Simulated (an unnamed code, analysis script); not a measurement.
**Easy axis and orbital moments of a free-standing square Re monolayer, spacing 3.069 Å**

Wanted: the easy axis, the anisotropy energy and the orbital moments of a free-standing square Re monolayer, spacing 3.069 Å, with the cost of each level.

Main program and level: unnamed code; PBEsol, PAW set soft_1 (files made for PBE).

## (1) Set-up

The cell holds 1 atom: 1 Re. Its edges and angles: a = 3.069 Å, b = 3.069 Å, c = 14.000 Å, α = 90.0°, β = 90.0°, γ = 90.0°. An idealised lattice of chosen spacing, in vacuum. Vacuum lies along c.

## (2) Starting state

A collinear run comes first: it shows whether moments survive, and how large they are.

The input, input.yaml:

```yaml
crystal:
  lattice:
    - [3.069, 0.0, 0.0]
    - [0.0, 3.069, 0.0]
    - [0.0, 0.0, 14.0]
  atoms:
    - { symbol: Re, position: [0.0, 0.0, 0.5], spin: 1.0 }
magnetization:
  spin_polarized: true
kpoints:
  mp_grid: { grid: [7, 7, 1] }
hamiltonian:
  xc: pbesol
  pseudopotentials: { kind: paw, paw: { folder: soft_1 }, xc_functional: pbe }
scf:
  occupations: { method: fermi_dirac, width: 0.1 }
  max_iter: 120
  convergence: { dr2_threshold: 1.0e-08 }
  lower_state_search: "off"
```

The run is started by

```console
$ dft run input.yaml --threads 4 --pin off --max-ram 8192MiB --backend cpu --events-out ev --progress --plain --runs-dir out
```

Numbers of over 12 decimals in the logs are rounded to 6 here.

The program printed:

```text
Engine: dft, aarch64-unknown-linux-gnu
Pseudopotentials: kind: paw
Pseudopotential: Re, paw, valence charge 15, recommended cutoff 420 eV (normal), soft_1/Re.paw
Functional definition: PBEsol
  exchange = pbesol_x
  correlation = pbesol_c
Crystal: 1 atoms, lattice volume = 131.863 Å³
Basis set: ecut = 420 eV, 2583 PW (Γ)
Bands: 12, of which v1, the nominal top of the filled ones, is band 8 counted from 1 (7 counted from 0)
Symmetry: 16 space group operations
Space group: P4/mmm (ITA 123), of the structure as read, at distance tolerance 5.1e-5 Å
Magnetic group: BNS 123.339 (UNI 999), of the structure as read, at distance tolerance 5.1e-5 Å
k-points: 10 of 49
Non-local potential: Re, projectors of the file, l = 0: 3, l = 1: 2, l = 2: 2, l = 3: 1
PAW form: soft (Blöchl's): semilocal exchange-correlation on the pseudo side does not see the compensation charge
PAW frozen core: Re, regenerated for the run's functional, and the local potential with it (the file was generated under x = pbe(κ = 0.804, μ = 0.219515), c = pbe(β = 0.066725))
PAW one-centre angular grid: Re, 590 points (default); XC on 64 Gauss nodes
Initial density: superposition of atomic densities (neutral atoms: chi_scale 0, normalization atom)
Starting moments: Σ|m| = 1 μB on 1 of 1 site
Initial wavefunctions: pseudopotential atomic-orbital guess
Functional: x = pbesol(κ = 0.804, μ = 0.123457), c = pbesol(β = 0.046)
iter 1 solved again at ethr=2.54e-3 eV; its pass at ethr=3.10e-3 eV (dr2=3.81e-1 eV) is discarded
SCF iter   1: F=—  HF=-10732.045268 eV  |F-HF|=—  |Δ(HF+E_count)|=         —  Δρ=1.41e-2 (↑1.41e-2 ↓1.28e-2)  dr2=3.86e-1  dr2_m=1.40e-1  M=0.959 μB ∫|m|=0.960 μB  β_m=0.30  ethr=2.54e-3  ⟨swp⟩=1.0  Hψ=1780  notcnv=0
preconditioner: auto → LDOS  [metal: Δε(μ)=0.038 eV  Ē_g=4.300 eV  σ=0.100 eV  W_gap=0.09  n_scr=8 (ndim 8)  ℏωp=8.6 eV  f_vac=0.662  D(μ)=4.06/eV (n_scr^D=30)]
spin=Collinear: LDOS preconditioning applied to the charge; magnetization (m = ρ↑ − ρ↓) channel mixes plain (no charge-response kernel on spin).
SCF iter   2: F=—  HF=-10732.029968 eV  |F-HF|=—  |Δ(HF+E_count)|=   1.53e-2  Δρ=1.07e-2 (↑1.07e-2 ↓9.15e-3)  dr2=1.75e-1  dr2_m=7.97e-2  M=1.085 μB ∫|m|=1.086 μB  β_m=1.00  ethr=2.54e-3  ⟨swp⟩=1.6  Hψ=252  notcnv=0
SCF iter   3: F=—  HF=-10732.102262 eV  |F-HF|=—  |Δ(HF+E_count)|=   7.23e-2  Δρ=6.31e-3 (↑6.20e-3 ↓6.31e-3)  dr2=2.43e-2  dr2_m=4.04e-2  M=1.422 μB ∫|m|=1.424 μB  β_m=1.00  ethr=1.17e-3  ⟨swp⟩=2.7  Hψ=468  notcnv=0
SCF iter   4: F=—  HF=-10732.176425 eV  |F-HF|=—  |Δ(HF+E_count)|=   7.42e-2  Δρ=4.28e-3 (↑4.12e-3 ↓4.28e-3)  dr2=1.46e-2  dr2_m=1.71e-2  M=1.689 μB ∫|m|=1.691 μB  β_m=1.00  ethr=1.62e-4  ⟨swp⟩=2.0  Hψ=456  notcnv=0
SCF iter   5: F=—  HF=-10732.204337 eV  |F-HF|=—  |Δ(HF+E_count)|=   2.79e-2  Δρ=2.99e-3 (↑2.99e-3 ↓2.35e-3)  dr2=3.77e-3  dr2_m=6.96e-3  M=1.858 μB ∫|m|=1.862 μB  β_m=1.00  ethr=9.76e-5  ⟨swp⟩=2.0  Hψ=469  notcnv=0
SCF iter   6: F=—  HF=-10732.216849 eV  |F-HF|=—  |Δ(HF+E_count)|=   1.25e-2  Δρ=1.97e-3 (↑1.97e-3 ↓1.73e-3)  dr2=3.41e-3  dr2_m=3.09e-3  M=1.961 μB ∫|m|=1.966 μB  β_m=1.00  ethr=2.51e-5  ⟨swp⟩=2.0  Hψ=456  notcnv=0
SCF iter   7: F=—  HF=-10732.221642 eV  |F-HF|=—  |Δ(HF+E_count)|=   4.79e-3  Δρ=1.47e-3 (↑1.47e-3 ↓9.00e-4)  dr2=1.33e-3  dr2_m=1.54e-3  M=2.036 μB ∫|m|=2.041 μB  β_m=0.30  ethr=2.27e-5  ⟨swp⟩=2.0  Hψ=446  notcnv=0
Mixer restart at iter 7: flushing history
spin-set hold released at iteration 7 (site moments contracting): the magnetisation degrees of freedom join the quasi-Newton model from the next iteration; the mixer history was flushed
SCF iter   8: F=—  HF=-10732.223980 eV  |F-HF|=—  |Δ(HF+E_count)|=   2.34e-3  Δρ=1.34e-3 (↑1.34e-3 ↓8.63e-4)  dr2=8.48e-4  dr2_m=1.37e-3  M=2.054 μB ∫|m|=2.059 μB  β_m=0.53  ethr=8.89e-6  ⟨swp⟩=1.0  Hψ=288  notcnv=0
[...]
SCF iter  10: F=—  HF=-10732.229830 eV  |F-HF|=—  |Δ(HF+E_count)|=   1.82e-3  Δρ=4.28e-4 (↑4.28e-4 ↓3.36e-4)  dr2=2.92e-5  dr2_m=1.70e-4  M=2.245 μB ∫|m|=2.250 μB  β_m=0.91  ethr=1.10e-6  ⟨swp⟩=2.4  Hψ=439  notcnv=0
SCF iter  11: F=—  HF=-10732.230700 eV  |F-HF|=—  |Δ(HF+E_count)|=   8.70e-4  Δρ=2.40e-4 (↑2.38e-4 ↓2.40e-4)  dr2=3.43e-5  dr2_m=5.73e-5  M=2.350 μB ∫|m|=2.356 μB  β_m=0.95  ethr=1.94e-7  ⟨swp⟩=3.0  Hψ=484  notcnv=0
SCF iter  12: F=—  HF=-10732.231086 eV  |F-HF|=—  |Δ(HF+E_count)|=   3.86e-4  Δρ=1.54e-4 (↑1.54e-4 ↓1.51e-4)  dr2=1.31e-5  dr2_m=2.45e-5  M=2.428 μB ∫|m|=2.433 μB  β_m=0.63  ethr=1.94e-7  ⟨swp⟩=2.6  Hψ=441  notcnv=0
SCF iter  13: F=—  HF=-10732.231315 eV  |F-HF|=—  |Δ(HF+E_count)|=   2.29e-4  Δρ=8.47e-5 (↑8.47e-5 ↓7.21e-5)  dr2=8.13e-6  dr2_m=4.84e-6  M=2.514 μB ∫|m|=2.518 μB  β_m=0.99  ethr=8.72e-8  ⟨swp⟩=3.3  Hψ=521  notcnv=0
SCF iter  14: F=—  HF=-10732.231340 eV  |F-HF|=—  |Δ(HF+E_count)|=   2.52e-5  Δρ=4.23e-5 (↑3.37e-5 ↓4.23e-5)  dr2=4.01e-7  dr2_m=1.63e-6  M=2.582 μB ∫|m|=2.586 μB  β_m=0.99  ethr=5.42e-8  ⟨swp⟩=3.4  Hψ=520  notcnv=0
SCF iter  15: F=—  HF=-10732.231352 eV  |F-HF|=—  |Δ(HF+E_count)|=   1.14e-5  Δρ=1.10e-5 (↑1.10e-5 ↓7.32e-6)  dr2=2.41e-7  dr2_m=4.74e-8  M=2.553 μB ∫|m|=2.557 μB  β_m=1.00  ethr=2.67e-9  ⟨swp⟩=3.6  Hψ=602  notcnv=0
SCF iter  16: F=—  HF=-10732.231352 eV  |F-HF|=—  |Δ(HF+E_count)|=   3.50e-7  Δρ=3.89e-6 (↑3.89e-6 ↓2.48e-6)  dr2=4.51e-9  dr2_m=1.09e-8  M=2.560 μB ∫|m|=2.564 μB  β_m=1.00  ethr=6.67e-11  ⟨swp⟩=1.7  Hψ=797  notcnv=0
iter 17 met the thresholds in force, and the SCF goes on: an eigenvalue changes by 0.45 meV, over its tolerance of 0.16 meV (output.eigenvalues, Limitations)
SCF iter  17: F=-10732.231352 eV  HF=-10732.231352 eV  |F-HF|=1.71e-9  |Δ(HF+E_count)|=   6.81e-8  Δρ=1.34e-6 (↑1.34e-6 ↓7.29e-7)  dr2=5.22e-10  dr2_m=1.19e-9  M=2.558 μB ∫|m|=2.563 μB  β_m=1.00  ethr=3.01e-11  ⟨swp⟩=3.4  Hψ=632  notcnv=0
SCF iter  18: F=-10732.231352 eV  HF=-10732.231352 eV  |F-HF|=3.46e-11  |Δ(HF+E_count)|=   5.06e-9  Δρ=3.64e-7 (↑2.57e-7 ↓3.64e-7)  dr2=1.07e-10  dr2_m=8.95e-11  M=2.558 μB ∫|m|=2.562 μB  ethr=3.48e-12  ⟨swp⟩=1.0  Hψ=796  notcnv=0
SCF 1 converged in 18 iterations: F = -10732.231352 eV  dr2 = 1.07e-10
  greatest PAW one-centre occupation: 0.999 electrons in one spin orbital (limit 2), on the Re atom at site 0 (counted from 0), in its partial waves of l = 0
SCF converged after 18 iterations
an eigenvalue changed by more than its tolerance at an iteration that met the thresholds in force, so the SCF went on 1 time: the last check found none over its tolerance
Magnetization: 2.5580 μB (8.7790 up, 6.2210 down)
Absolute magnetization: 2.5625 μB (∫|ρ↑−ρ↓|, with the PAW one-centre terms)
Spin contamination: 0.0050 ħ² per cell (⟨S²⟩ above its minimum at these occupations)
Per-site moments (μB) at R_I (Å): [(2.065075, 1.2659625)]
Free energy (F): -10732.231352 eV
Harris-Foulkes:  -10732.231352 eV  (|F-HF|=3.46e-11)
Internal energy: -10732.137969 eV  (E = F + TS)
E sigma→0 (E₀):  -10732.184661 eV
Entropy (-TS):   -0.093383 eV (-93.383 meV/atom)
Fermi energy:    -1.566309 eV
--- Per-component energies (eV) ---
  E_band       = -442.744557
  E_kinetic    = 509.791507
  E_local      = -5133.327298  (includes V_loc(G=0)·N_el)
  E_nonlocal   = 87.580339
  E_hartree    = 2262.870174
  E_xc         = -345.413419
  E_vxc        = -278.572069  (∫ρ·V_xc dr)
  E_paw        = -8576.680237  (= ΣΔE_a)
  E_vpaw       = -153.957692  (= ΣTr[D̂ρ^β])
  E_aug_tail   = 0.000055  (compensation charges beyond the density's cutoff)
  E_ewald      = 462.807583
  E_core_change = 0.233327  (= ΣΔE_core)
  E_smearing   = -0.093383  (= −TS)
  E_closure    = -0.000000  (closes the sum)
  Σ components = -10732.231352   (vs F -10732.231352, Δ=0.00e0)
```

The job ended after 1.1 s (4 threads of Arm Neoverse V2, shared host; peak memory 0.32 GiB; 3.4 s of CPU time).

Spin moment in the atom's sphere by atom:

```tsv
atom	spin moment in the atom's sphere (μB)
Re1	2.07
```

The run ends ferromagnetic, with a net moment of 2.56 μB a cell. With one Re atom carrying the moment, parallel order of its images is forced by the cell, not found.

## (3) The same state on a denser mesh

Levels at the Fermi energy are partly filled, so moments and energy differences can hang on the k-mesh, and the state is solved again on a denser one.

input.yaml, the sections that differ from step 2:

```yaml
crystal:
  lattice:
    - [3.069, 0.0, 0.0]
    - [0.0, 3.069, 0.0]
    - [0.0, 0.0, 14.0]
  atoms:
    - { symbol: Re, position: [0.0, 0.0, 0.5], spin: 2.07 }
kpoints:
  mp_grid: { grid: [18, 18, 1] }
basis:
  ecutwfc: 420.0
checkpoint:
  read: start
  write: ck
  compress: false
  write_wavefunctions: false
  write_every: 100000
# magnetization, hamiltonian, scf: as in step 2
```

The program printed:

```text
[...]
SCF converged after 10 iterations
Magnetization: 1.9200 μB (8.4600 up, 6.5400 down)
Absolute magnetization: 1.9223 μB (∫|ρ↑−ρ↓|, with the PAW one-centre terms)
[...]
Per-site moments (μB) at R_I (Å): [(1.542198, 1.2659625)]
Free energy (F): -10732.239747 eV
[...]
Internal energy: -10732.159259 eV  (E = F + TS)
E sigma→0 (E₀):  -10732.199503 eV
Entropy (-TS):   -0.080489 eV (-80.489 meV/atom)
Fermi energy:    -1.657453 eV
[...]
```

Wall time 2.2 s (4 threads); peak memory 0.45 GiB; 7.9 s of CPU time.

Spin moment in the atom's sphere by atom:

```tsv
atom	spin moment in the atom's sphere (μB)
Re1	1.54
```

The run ends ferromagnetic, with a net moment of 1.92 μB a cell, against 2.56 μB on the first mesh.

The folder named start holds the saved collinear state.

## (4) Moments along the normal, mesh 12×12×1

Spin–orbit coupling ties the moments to the lattice. One self-consistent run is made for each direction, alike in all else, and the energies are subtracted.

input.yaml, the sections that differ from step 3:

```yaml
crystal:
  lattice:
    - [3.069, 0.0, 0.0]
    - [0.0, 3.069, 0.0]
    - [0.0, 0.0, 14.0]
  atoms:
    - { symbol: Re, position: [0.0, 0.0, 0.5], spin: 1.54, spin_axis: [0.0, 0.0, 1.0] }
kpoints:
  mp_grid: { grid: [12, 12, 1] }
hamiltonian:
  xc: pbesol
  noncollinear_xc: locally_collinear
  pseudopotentials: { kind: paw_fr, paw: { folder: soft_1 }, xc_functional: pbe }
magnetization:
  noncollinear: true
  spin_orbit: true
output:
  hubbard: { sites: [{ species: Re, l: d }] }
# scf, basis: as in step 3
# checkpoint: removed
```

The run is started by

```console
$ dft run input.yaml --threads 1 --pin off --max-ram 2048MiB --backend cpu --events-out ev --progress --plain --runs-dir out
```

The program printed:

```text
[...]
Crystal: 1 atoms, lattice volume = 131.863 Å³
Basis set: ecut = 420 eV, 2583 PW (Γ)
Bands: 24, of which v1, the nominal top of the filled ones, is band 15 counted from 1 (14 counted from 0)
Symmetry: 8 space group operations + 8 with time reversal
[...]
k-points: 28 of 144 (time reversal used)
Projection manifold: j_resolved (fully-relativistic pseudo-atomic orbitals)
[...]
Starting moments: Σ|m| = 1.54 μB on 1 of 1 site
[...]
SCF iter  16: F=-10758.734974 eV  HF=-10758.734974 eV  |F-HF|=8.37e-11  |Δ(HF+E_count)|=   9.33e-8  Δρ=3.25e-7  dr2=9.05e-12  dr2_m=5.44e-11  ethr=4.66e-12  |M|=1.56e0 ∫|m|=1.58e0 μB  |m|>n=8.3e-3 m-floor=0.0e0 τ_xc=7.8e-18  ⟨swp⟩=1.5  Hψ=2153  notcnv=0
SCF 1 converged in 16 iterations: F = -10758.734974 eV  dr2 = 9.05e-12
[...]
SCF converged after 16 iterations
Stability not checked: this state was not tested for a lower state beside it, because this non-collinear magnet's GGA is evaluated by the locally collinear projection, under which the energy is not smooth in the magnetisation (locally_collinear_gga; see scf.lower_state_search)
Magnetization: |M| = 1.5613 μB,  M = (-0.0000, -0.0000, +1.5613) μB
Absolute magnetization: 1.5790 μB (∫|m|, with the PAW one-centre terms)
  site 0: m = (+0.0000, +0.0000, +1.2512) μB, |m| = 1.2512 μB  (R = 1.27 Å)
Free energy (F): -10758.734974 eV
[...]
Internal energy: -10758.661447 eV  (E = F + TS)
E sigma→0 (E₀):  -10758.698210 eV
Entropy (-TS):   -0.073527 eV (-73.527 meV/atom)
Fermi energy:    -1.708661 eV
[...]
--- Band table (eV; the first three rows and the last of 28) ---
  k-point 0: bands = [... 11 lower, -3.8714, -3.3424, -1.9979, -1.0953, -1.0747, -0.5747, -0.4780, -0.4385, ... 5 higher]
  k-point 1: bands = [... 11 lower, -3.7817, -3.3037, -2.0671, -1.3861, -1.0573, -0.8321, -0.5192, -0.1645, ... 5 higher]
  k-point 2: bands = [... 11 lower, -3.5005, -3.1913, -2.4036, -1.5198, -1.4008, -0.9857, -0.7303, -0.0824, ... 5 higher]
  k-point 27: bands = [... 11 lower, -2.8216, -2.5641, -1.9395, -1.8844, -0.1137, 0.9813, 1.5133, 2.2545, ... 5 higher]
--- Occupation matrices: 1 shell (Löwdin-built; ε = 2.00e-2, provisional) ---
  Re0 d_5D: site group D4h (4/mmm)
  Re0 d_5D spinor Tr n = 5.6841  λ = 0.094 0.339 0.397 0.487 0.491 0.589 0.757 0.760 0.835 0.935  [z2 0.93 E1/2g(1.00) | xz 0.45 E3/2g(1.00) | xy 0.87 E3/2g(1.00) | 2× xy 0.34 E1/2g(0.50) | x2-y2 0.42 E3/2g(1.00) | 2× x2-y2 0.57 E3/2g(1.00) | xz 0.46 E1/2g(1.00) | z2 0.93 E1/2g(1.00)]
  Tr n, λ and their labels are of the run-group-symmetrised matrices; stabiliser: 16 of 32 elements of G0×{1,Θ} (closed), max defect 3.1e-15 at τ = 4.2e-3
```

The job ended after 33 s (1 thread; peak memory 0.55 GiB).

It ends ferromagnetic, with 1.25 μB on the largest site. The orbital moment of Re no. 1 has a size of 0.025 μB.

Orbital moment of the d or f shell by atom:

```tsv
atom	x (μB)	y (μB)	z (μB)	size
Re1	0.0000	0.0000	0.0251	0.0251
```

## (5) Moments in plane, along a, mesh 12×12×1

Changes to input.yaml since step 4:

```diff
@@ -6,3 +6,3 @@
   atoms:
-    - { symbol: Re, position: [0.0, 0.0, 0.5], spin: 1.54, spin_axis: [0.0, 0.0, 1.0] }
+    - { symbol: Re, position: [0.0, 0.0, 0.5], spin: 1.54, spin_axis: [1.0, 0.0, 0.0] }
 kpoints:
```

The program printed:

```text
[...]
Crystal: 1 atoms, lattice volume = 131.863 Å³
Basis set: ecut = 420 eV, 2583 PW (Γ)
Bands: 24, of which v1, the nominal top of the filled ones, is band 15 counted from 1 (14 counted from 0)
Symmetry: 4 space group operations + 4 with time reversal
[...]
k-points: 49 of 144
Projection manifold: j_resolved (fully-relativistic pseudo-atomic orbitals)
[...]
--- Occupation matrices: 1 shell (Löwdin-built; ε = 2.00e-2, provisional) ---
  Re0 d_5D: site group D4h (4/mmm)
  Re0 d_5D spinor Tr n = 5.6865  λ = 0.095 0.382 0.396 0.418 0.470 0.665 0.745 0.752 0.825 0.938  [z2 0.90 E1/2g(1.00) | 2× yz 0.35 E3/2g(0.89) | xz 0.41 E3/2g(0.85) | xy 0.55 E3/2g(0.99) | yz 0.63 E1/2g(0.66) | 2× x2-y2 0.57 E3/2g(0.88) | xz 0.77 E1/2g(0.71) | z2 0.90 E1/2g(1.00)]
[...]
[key lines of the parts left out:]
SCF converged after 18 iterations
Magnetization: |M| = 1.5491 μB,  M = (+1.5491, +0.0000, -0.0000) μB
Free energy (F): -10758.727280 eV
Fermi energy:    -1.721384 eV
```

Elapsed: 57 s, on 1 thread; peak memory 0.64 GiB.

It ends ferromagnetic, with 1.23 μB on the largest site, 7.69 meV from the first direction. The orbital moment of Re no. 1 has a size of 0.22 μB.

For the largest orbital moment of the d or f shell, step 4 gave 0.0251 μB; this run, with direction in plane, along a, gives 0.217 μB (+767 %).

## (6) Moments in plane, across a, mesh 12×12×1

Changes to input.yaml since step 5:

```diff
@@ -6,3 +6,3 @@
   atoms:
-    - { symbol: Re, position: [0.0, 0.0, 0.5], spin: 1.54, spin_axis: [1.0, 0.0, 0.0] }
+    - { symbol: Re, position: [0.0, 0.0, 0.5], spin: 1.54, spin_axis: [0.0, 1.0, 0.0] }
 kpoints:
```

The program printed:

```text
[...]
Crystal: 1 atoms, lattice volume = 131.863 Å³
Basis set: ecut = 420 eV, 2583 PW (Γ)
Bands: 24, of which v1, the nominal top of the filled ones, is band 15 counted from 1 (14 counted from 0)
Symmetry: 4 space group operations + 4 with time reversal
[...]
k-points: 49 of 144
Projection manifold: j_resolved (fully-relativistic pseudo-atomic orbitals)
[...]
--- Occupation matrices: 1 shell (Löwdin-built; ε = 2.00e-2, provisional) ---
  Re0 d_5D: site group D4h (4/mmm)
  Re0 d_5D spinor Tr n = 5.6865  λ = 0.095 0.382 0.396 0.418 0.470 0.665 0.745 0.752 0.825 0.938  [z2 0.90 E1/2g(1.00) | 2× xz 0.35 E3/2g(0.89) | yz 0.41 E3/2g(0.85) | xy 0.55 E3/2g(0.99) | xz 0.63 E1/2g(0.66) | 2× x2-y2 0.57 E3/2g(0.88) | yz 0.77 E1/2g(0.71) | z2 0.90 E1/2g(1.00)]
[...]
[key lines of the parts left out:]
SCF converged after 18 iterations
Magnetization: |M| = 1.5491 μB,  M = (+0.0000, +1.5491, -0.0000) μB
Free energy (F): -10758.727280 eV
Fermi energy:    -1.721384 eV
```

Run time: 57 s. Hardware: 1 thread; peak memory 0.65 GiB.

It ends ferromagnetic, with 1.23 μB on the largest site, 7.69 meV from the first direction. The orbital moment of Re no. 1 has a size of 0.22 μB.

For the largest orbital moment of the d or f shell, step 4 gave 0.0251 μB; this run, with direction in plane, across a, gives 0.217 μB (+767 %).

## (7) Moments along the normal, mesh 18×18×1

The anisotropy is a small difference of large sums over k, so the mesh is changed to 18×18×1.

Changes to input.yaml since step 6:

```diff
@@ -6,5 +6,5 @@
   atoms:
-    - { symbol: Re, position: [0.0, 0.0, 0.5], spin: 1.54, spin_axis: [0.0, 1.0, 0.0] }
+    - { symbol: Re, position: [0.0, 0.0, 0.5], spin: 1.54, spin_axis: [0.0, 0.0, 1.0] }
 kpoints:
-  mp_grid: { grid: [12, 12, 1] }
+  mp_grid: { grid: [18, 18, 1] }
 hamiltonian:
```

The program printed:

```text
[...]
Crystal: 1 atoms, lattice volume = 131.863 Å³
Basis set: ecut = 420 eV, 2583 PW (Γ)
Bands: 24, of which v1, the nominal top of the filled ones, is band 15 counted from 1 (14 counted from 0)
Symmetry: 8 space group operations + 8 with time reversal
[...]
k-points: 55 of 324 (time reversal used)
Projection manifold: j_resolved (fully-relativistic pseudo-atomic orbitals)
[...]
k-point 1: bands = [... 11 lower, -3.7931, -3.3332, -2.0192, -1.2745, -1.0731, -0.6364, -0.4753, -0.3563, ... 5 higher]
  k-point 2: bands = [... 11 lower, -3.6722, -3.2822, -2.1486, -1.4698, -1.0401, -0.9977, -0.5692, -0.0349, ... 5 higher]
  k-point 54: bands = [... 11 lower, -2.8347, -2.5524, -1.9092, -1.8733, -0.0927, 0.9658, 1.5529, 2.2410, ... 5 higher]
--- Occupation matrices: 1 shell (Löwdin-built; ε = 2.00e-2, provisional) ---
  Re0 d_5D: site group D4h (4/mmm)
[...]
[key lines of the parts left out:]
SCF converged after 16 iterations
Magnetization: |M| = 1.6456 μB,  M = (-0.0000, -0.0000, +1.6456) μB
Free energy (F): -10758.729922 eV
Fermi energy:    -1.699242 eV
```

The job ended after 58 s (1 thread; peak memory 0.67 GiB).

It ends ferromagnetic, with 1.32 μB on the largest site. The orbital moment of Re no. 1 has a size of 0.033 μB.

For the largest orbital moment of the d or f shell, step 4 gave 0.0251 μB; this run, with k-mesh 18×18×1, gives 0.0328 μB (+31 %).

[end of part 1 of 2]

[Logs and program files are shortened in this print: banners, set-up blocks, solver, clock and traceback lines can be left out without a mark of their own.]

[Logs are printed without paths, hosts, clocks, repeated set-up lines and the standing remarks that a program may print on its own settings, such as how far it seeks lower states.]

[Hosts, paths, dates, database ids (printed as entryN), source tags and the programs' standing remarks are cut or masked in the printed files.]
